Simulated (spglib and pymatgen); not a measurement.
**Ba₂FeBiS₅: one structure**

Space group Pnma (No. 62); a = 12.265 Å, b = 8.980 Å, c = 8.952 Å, α = 90.00°, β = 90.00°, γ = 90.00°

```json
[
 {"atom": "Ba", "site": "8d", "symmetry": "1", "x": "0.3227", "y": "0.0090", "z": "0.3832"},
 {"atom": "Fe", "site": "4c", "symmetry": ".m.", "x": "0.0948", "y": "0.2500", "z": "0.1720"},
 {"atom": "Bi", "site": "4c", "symmetry": ".m.", "x": "0.0170", "y": "0.2500", "z": "0.5317"},
 {"atom": "S", "site": "8d", "symmetry": "1", "x": "0.0553", "y": "0.0474", "z": "0.3177"},
 {"atom": "S", "site": "4c", "symmetry": ".m.", "x": "0.2145", "y": "0.2500", "z": "0.6265"},
 {"atom": "S", "site": "4c", "symmetry": ".m.", "x": "0.2735", "y": "0.2500", "z": "0.1170"},
 {"atom": "S", "site": "4c", "symmetry": ".m.", "x": "0.0042", "y": "0.7500", "z": "0.0340"}
]
```

### Question
Which reflections appear in the electron diffraction pattern down [011]?

### Answer
one of each Friedel pair, out to 0.47 1/Å (kinematic intensities, thin crystal, no double diffraction; above 0.5 % of the strongest):

```json
[
 {"hkl": "0 1 -1", "g (1/Å)": "0.158", "d (Å)": "6.340", "I (%)": "4.6"},
 {"hkl": "3 1 -1", "g (1/Å)": "0.291", "d (Å)": "3.436", "I (%)": "0.7"},
 {"hkl": "3 -1 1", "g (1/Å)": "0.291", "d (Å)": "3.436", "I (%)": "0.7"},
 {"hkl": "0 2 -2", "g (1/Å)": "0.315", "d (Å)": "3.170", "I (%)": "21"},
 {"hkl": "1 2 -2", "g (1/Å)": "0.326", "d (Å)": "3.069", "I (%)": "100"},
 {"hkl": "1 -2 2", "g (1/Å)": "0.326", "d (Å)": "3.069", "I (%)": "100"},
 {"hkl": "400", "g (1/Å)": "0.326", "d (Å)": "3.066", "I (%)": "18"},
 {"hkl": "2 2 -2", "g (1/Å)": "0.355", "d (Å)": "2.816", "I (%)": "27"},
 {"hkl": "2 -2 2", "g (1/Å)": "0.355", "d (Å)": "2.816", "I (%)": "27"},
 {"hkl": "4 1 -1", "g (1/Å)": "0.362", "d (Å)": "2.760", "I (%)": "2.7"},
 {"hkl": "4 -1 1", "g (1/Å)": "0.362", "d (Å)": "2.760", "I (%)": "2.7"},
 {"hkl": "5 1 -1", "g (1/Å)": "0.437", "d (Å)": "2.288", "I (%)": "1.8"},
 {"hkl": "5 -1 1", "g (1/Å)": "0.437", "d (Å)": "2.288", "I (%)": "1.8"},
 {"hkl": "4 2 -2", "g (1/Å)": "0.454", "d (Å)": "2.204", "I (%)": "18"},
 {"hkl": "4 -2 2", "g (1/Å)": "0.454", "d (Å)": "2.204", "I (%)": "18"},
 {"hkl": "0 3 -3", "g (1/Å)": "0.473", "d (Å)": "2.113", "I (%)": "5.3"}
]
```

Structure: Materials Project mp-1202506, relaxed with DFT. (spglib and pymatgen; tolerance 0.01 Å.)
